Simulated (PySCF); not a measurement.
Gas-phase reaction: 2 InCl + 3 InHCl2 = 4 InCl2 + InH3

Energies from PySCF, thermal terms from the rigid-rotor harmonic-oscillator model, ideal gas at 1 bar. † marks an energy on the PBE0/def2-TZVP geometry and frequencies; other levels use their own. CCSD(T) freezes the core. Open shells (unrestricted): InCl2 (multiplicity 2); the rest are closed-shell singlets. In: scalar-relativistic def2 core potential, no spin-orbit coupling. InHCl2, InCl2, InH3: computed as isolated molecules; such fragments, hydroxides, amides, oligomers or adducts are transient or little studied in the gas. CCSD(T) isn't extrapolated to the basis-set limit.

r2SCAN/def2-TZVP† gives ΔH°(298 K) = 362 kJ.

**Question.** What do CCSD(T)/def2-SVP†, PBE0/def2-TZVP, PBE0/def2-QZVP† give?

**Answer.** CCSD(T)/def2-SVP†: 394 kJ; PBE0/def2-TZVP: 379 kJ; PBE0/def2-QZVP†: 380 kJ. For scale, ΔH°(298 K) is 362 kJ at this level, 409 kJ at ωB97M-V/def2-TZVP†, and runs from 301 to 445 kJ over the 18 levels computed.
